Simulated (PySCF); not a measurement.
Ge2H5, SMILES [GeH3][GeH2] (connectivity only; charge and spin as stated), charge +1, multiplicity 1.

The structure is a stationary point at B3LYP-D3(BJ)/def2-TZVP. The multiplicity is an assumed one; other spin states were not compared. The isomer is the one that the SMILES or the coordinates give; other isomers of the formula were not compared.

Two levels are set side by side: PBE/def2-TZVPD (PySCF) and PBE0/def2-TZVPD (PySCF). Same geometry, gas phase. Differences are taken from unrounded values.

```json
[
 {"quantity": "orbital gap (eV)", "PBE": "3.14"},
 {"quantity": "highest occupied level (eV)", "PBE": "-13.15"},
 {"quantity": "lowest empty level (eV)", "PBE": "-10.00"},
 {"quantity": "mean polarisability (bohr³)", "PBE": "59.6"}
]
```

Q: These are the PBE values. What does PBE0 give? (An estimate is asked for; the answer gives what the named calculation found.)

A: 
```json
[
 {"quantity": "orbital gap (eV)", "PBE0": "5.13", "PBE minus PBE0": "-1.98"},
 {"quantity": "highest occupied level (eV)", "PBE0": "-14.23", "PBE minus PBE0": "1.08"},
 {"quantity": "lowest empty level (eV)", "PBE0": "-9.10", "PBE minus PBE0": "-0.90"},
 {"quantity": "mean polarisability (bohr³)", "PBE0": "57.7", "PBE minus PBE0": "2.0"}
]
```

PBE's occupied levels lie high since its potential decays too fast outside the molecule; exact exchange lowers them and widens the gap. PBE's more diffuse valence density responds more strongly to a field. Differences between two approximate levels are no errors against the true value.

Rough cost on one machine, each run with all the roots and properties that it gave: PBE0 against PBE within a factor of 2.
